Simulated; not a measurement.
## Screening in Sb2Se3 (Antimonselite)

Aim: the electronic dielectric constant of Sb2Se3 (Antimonselite) by perturbation theory, a sum over states and the RPA step of G0W0.

Method: linear response on PBE, plane waves, PAW.

This is a report of a sequence of runs, with most program output left out.

In doubt: the program warns that the response may not be converged on this k-mesh (step 2), which bears on dielectric and field responses.

## Step 1: The starting structure

The structure is orthorhombic, space group Pnma (No. 62). Conventional cell: a = 11.770 Å, b = 3.962 Å, c = 11.620 Å, α = 90.00°, β = 90.00°, γ = 90.00°. Nearest to Sb lie 6 Se at 2.66 to 3.26 Å. Sb has 5 Se at 2.58 to 2.98 Å nearest. Nearest to Se lie 5 Sb at 2.58 to 3.22 Å. Nearest to Se lie 3 Sb at 2.66 to 3.26 Å. Nearest to Se lie 3 Sb at 2.66 to 2.78 Å. Farther neighbours and most contacts between anions are not listed.

The cell and positions come from the Crystallography Open Database and are kept as given unless a step says otherwise. Spin-orbit coupling is left out unless a step names it. The default PAW set here is soft_2. Its files were made with PBE.

## Step 2: Response to a homogeneous field

The response to a uniform field gives ε∞, a yardstick for the screening that GW builds on its mesh.

This step: dielectric response by perturbation theory, PBE, plane waves, PAW.

input.yaml

```yaml
crystal:
  lattice:
    - [11.77, 0.0, 0.0]
    - [0.0, 3.962, 0.0]
    - [0.0, 0.0, 11.62]
  atoms:
    - { symbol: Sb, position: [0.0305, 0.25, 0.328] }
    - { symbol: Sb, position: [0.9695, 0.75, 0.672] }
    - { symbol: Sb, position: [0.4695, 0.75, 0.828] }
    - { symbol: Sb, position: [0.5305, 0.25, 0.172] }
    - { symbol: Sb, position: [0.1478, 0.75, 0.0397] }
    - { symbol: Sb, position: [0.8522, 0.25, 0.9603] }
    - { symbol: Sb, position: [0.3522, 0.25, 0.5397] }
    - { symbol: Sb, position: [0.6478, 0.75, 0.4603] }
    - { symbol: Se, position: [0.0534, 0.25, 0.8732] }
    - { symbol: Se, position: [0.9466, 0.75, 0.1268] }
    - { symbol: Se, position: [0.4466, 0.75, 0.3732] }
    - { symbol: Se, position: [0.5534, 0.25, 0.6268] }
    - { symbol: Se, position: [0.1302, 0.75, 0.4434] }
    - { symbol: Se, position: [0.8698, 0.25, 0.5566] }
    - { symbol: Se, position: [0.3698, 0.25, 0.9434] }
    - { symbol: Se, position: [0.6302, 0.75, 0.0566] }
    - { symbol: Se, position: [0.2132, 0.25, 0.1935] }
    - { symbol: Se, position: [0.7868, 0.75, 0.8065] }
    - { symbol: Se, position: [0.2868, 0.75, 0.6935] }
    - { symbol: Se, position: [0.7132, 0.25, 0.3065] }
kpoints:
  mp_grid: { grid: [2, 6, 2] }
hamiltonian:
  xc: pbe
scf:
  occupations: { method: fixed }
dielectric: {}
```

Launch:

```
dft run input.yaml --threads 32 --pin off --max-ram 82944MiB --backend cuda --events-out ev --progress --plain --runs-dir out --devices 1 --max-vram 78GiB
```

Wall time 40 s (1 × NVIDIA GB200 (shared by 2 runs) with 32 threads of Arm Neoverse V2, shared host); peak memory 21 GiB.

Numbers from this step:

```yaml
stated_error_of_eps_infinity: 0.31
```

One over ε∞ averages 0.06, well under the quarter of exact exchange in PBE0, which by this rule of thumb may open the gap too far.

High-frequency dielectric tensor:

```
11.92  0.00  0.00
 0.00 20.77  0.00
 0.00  0.00 19.87
```

Born effective charge (e), principal values of the symmetric part by kind of site:

```tsv
atom	atoms with these values	low	middle	high	mean
Sb1	4	1.84	5.45	6.89	4.73
Sb5	4	2.37	4.22	7.02	4.54
Se9	4	-4.30	-3.83	-1.39	-3.17
Se13	4	-4.70	-3.94	-1.26	-3.30
Se17	4	-3.94	-3.29	-1.14	-2.79
```

In full for Se13:

```
-1.29  0.00 -0.30
 0.00 -4.70  0.00
-0.19  0.00 -3.91
```

## Step 3: Independent-particle spectrum

The independent-particle spectrum shows where the oscillator strength lies, before excitons and local fields.

This step: independent-particle optics on PBE, plane waves, PAW.

Edit input.yaml of step 2 so:

```diff
@@ -32,2 +32,4 @@
   occupations: { method: fixed }
-dielectric: {}
+  n_extra_bands: 371
+output:
+  optics: { e_range: [0, 25], de: 0.1, sigma: 0.2 }
```

Wall time 37 s (1 × NVIDIA GB200 (shared by 2 runs) with 32 threads); peak memory 11 GiB; 3.6 min of CPU time.

This step gave:

```
ε∞ without local fields (xx, yy, zz)                                   : 15.28, 21.91, 22.29
electrons in the f-sum (xx, yy, zz)                                    : 189.9, 190.1, 190.0
bands in the explicit sum (the static value is completed to all bands) : 527
```

The sum gives ε∞ = 15.28, 21.91 and 22.29 without local fields.

Independent particles, no local fields, Gaussian width 0.2 eV. ε₂ against photon energy; read off at these points:

```tsv
photon energy (eV)	xx	yy	zz
0.50	8.1e-5	0	8.6e-4
1.00	0.633	0.201	2.92
1.50	6.73	13.2	14.7
2.00	11.0	34.3	26.4
2.40	15.7	39.9	32.6
2.50	17.3	39.4	34.4
2.60	18.9	36.2	35.2
2.90	21.0	24.6	31.5
3.00	20.7	22.3	29.6
3.50	17.0	15.7	20.9
4.00	14.5	10.8	11.5
4.50	12.0	8.00	7.62
5.00	9.38	5.77	4.81
5.50	6.63	4.40	3.16
6.00	5.30	4.20	2.74
6.50	4.43	4.31	2.68
7.00	4.24	4.00	3.01
7.50	4.43	3.49	3.59
8.00	4.27	3.72	3.81
8.50	4.66	3.53	3.67
9.00	4.42	3.14	3.40
9.50	3.41	2.58	3.26
10.00	2.76	2.22	2.77
10.50	2.07	1.88	2.06
11.00	1.58	1.52	1.60
11.50	1.25	1.30	1.28
12.00	1.00	1.04	1.09
12.50	0.873	0.922	0.884
13.00	0.715	0.758	0.761
13.50	0.632	0.660	0.691
14.00	0.573	0.588	0.611
14.50	0.532	0.553	0.543
15.00	0.482	0.536	0.533
15.50	0.471	0.492	0.507
16.00	0.447	0.488	0.489
16.50	0.409	0.438	0.428
17.00	0.337	0.383	0.343
17.50	0.271	0.300	0.272
18.00	0.234	0.260	0.237
18.50	0.211	0.237	0.222
19.00	0.195	0.219	0.203
19.50	0.180	0.207	0.194
20.00	0.167	0.192	0.179
20.50	0.155	0.179	0.166
21.00	0.146	0.159	0.153
21.50	0.137	0.144	0.145
22.00	0.129	0.133	0.138
22.50	0.123	0.119	0.125
23.00	0.119	0.108	0.123
23.50	0.109	0.105	0.113
24.00	0.107	0.0969	0.104
24.50	0.0991	0.0914	0.0943
25.00	0.0919	0.0843	0.0843
```

Independent particles, no local fields, Gaussian width 0.2 eV. The loss function by photon energy; read off at these points:

```tsv
photon energy (eV)	xx	yy	zz
0	0	0	0
1	0.00180	2.6e-4	0.00317
2	0.0220	0.0199	0.0200
3	0.0427	0.0412	0.0336
4	0.0686	0.0694	0.0534
5	0.0904	0.105	0.0822
6	0.157	0.204	0.220
7	0.220	0.206	0.323
8	0.227	0.241	0.258
9	0.192	0.245	0.263
10	0.216	0.286	0.245
11	0.253	0.349	0.305
12	0.356	0.434	0.415
13	0.517	0.614	0.617
14	0.849	1.01	0.901
15	1.37	1.45	1.40
16	1.84	1.89	1.78
17	2.54	2.50	2.53
18	4.17	3.71	4.02
19	2.95	2.76	2.73
20	1.68	1.78	1.69
21	1.00	1.15	1.04
22	0.661	0.722	0.707
23	0.489	0.456	0.502
24	0.362	0.333	0.363
25	0.270	0.247	0.250
```

## Step 4: RPA screening from the G0W0 run

G0W0 replaces the xc potential by the self-energy, built once from these orbitals. Only a window of levels is corrected, while the sums run over the empty bands that the input names.

This step: G0W0 on PBE, plane waves, PAW.

Edit input.yaml of step 3 so:

```diff
@@ -27,3 +27,3 @@
 kpoints:
-  mp_grid: { grid: [2, 6, 2] }
+  mp_grid: { grid: [2, 4, 2] }
 hamiltonian:
@@ -32,4 +32,7 @@
   occupations: { method: fixed }
-  n_extra_bands: 371
-output:
-  optics: { e_range: [0, 25], de: 0.1, sigma: 0.2 }
+gw:
+  n_empty_bands: 1419
+  ecut_chi: 110.0
+  qp_bands: [v2, c2]
+  qp_kpoints: band_edges
+  screening: { model: contour_deformation }
```

The job ended after 1.9 min (1 × NVIDIA GB200 (shared by 2 runs) with 32 threads; peak memory 8.8 GiB).

This step gave:

- bands summed: 1575
- RPA ε∞ on this mesh (eigenvalues): 11.72, 17.69, 18.45
- plane waves in the screening matrix: 1449
- G0W0 gap on the mesh: 1.371 eV
- k of the valence top: 0, 0, 0
- k of the conduction bottom: 0, 0, -0.5
- starting gap on the mesh: 1.029 eV
- least direct G0W0 gap on the computed points: 1.431 eV

The gap on the mesh goes from 1.03 eV to 1.37 eV, a correction of +0.34 eV, though a band edge has moved to another state.

Mean over the mesh in bins of 0.25 1/Å. The static inverse dielectric function, diagonal by length of q+G:

```tsv
length of q+G (Å⁻¹)	static inverse dielectric function, diagonal
0.27	0.0921
0.51	0.148
0.78	0.227
0.99	0.299
1.25	0.386
1.51	0.471
1.75	0.545
2.01	0.614
2.25	0.671
2.50	0.721
2.75	0.762
3.00	0.797
3.25	0.828
3.51	0.857
3.76	0.883
4.01	0.906
4.25	0.925
4.50	0.940
4.75	0.953
5.00	0.963
5.25	0.971
```

## Step 5: The values together

Times are wall times on 1 × NVIDIA GB200 (shared by 2 runs) with 32 threads of Arm Neoverse V2, shared host, good to a factor of about two.

```tsv
method	mesh	ε∞, low	middle	high	mean	time
perturbation theory (local fields and xc kernel)	2×6×2 (response on 504 points)	11.92	19.87	20.77	17.52	40 s
sum over states (no local fields)	2×6×2	15.28	21.91	22.29	19.82	37 s
RPA with local fields, on the GW mesh	2×4×2	11.72	17.69	18.45	15.95	1.9 min
```

## Step 6: Summary of results

```json
{
 "perturbation theory (local fields and xc kernel)": "11.92, 19.87, 20.77",
 "sum over states (no local fields)": "15.28, 21.91, 22.29",
 "RPA with local fields, on the GW mesh": "11.72, 17.69, 18.45"
}
```

**Reading.** Mean Born effective charge: Sb1 4.73, Sb5 4.54, Se9 -3.17, Se13 -3.30, Se17 -2.79 e. The ε₂ (xx) has its highest peak at 2.9 eV. The loss function (xx) has its highest peak at 18 eV. The sum without local fields gives 19.82 in the mean against 17.52 by perturbation theory; local fields lower ε∞ and the xc kernel gives part of it back, though the sum also carries the error of its own mesh. The RPA values on the 2×4×2 mesh average 0.91 times those of perturbation theory (means 15.95 and 17.52, which can hide unlike anisotropies). Without the xc kernel RPA should lie a little lower, as the mean does. PBE usually puts the gap too low, which tends to raise ε∞. Ions are clamped, so the lattice part of the static constant is not in these numbers.

[Paths, hosts, dates, memory and timing lines, banners, echoed tables and standing remarks are left out of the program output.]

[Logs are printed without paths, hosts, clocks, repeated set-up lines and the standing remarks that a program may print on its own settings, such as how far it seeks lower states.]

[Runs of the session that timed out or met a known fault of the program may be left out.]

[Cells called generated may have been cut or substituted from an entry of the Crystallography Open Database or the Materials Project.]

[Hosts, paths, dates, database ids (printed as entryN), source tags and the programs' standing remarks are cut or masked in the printed files.]
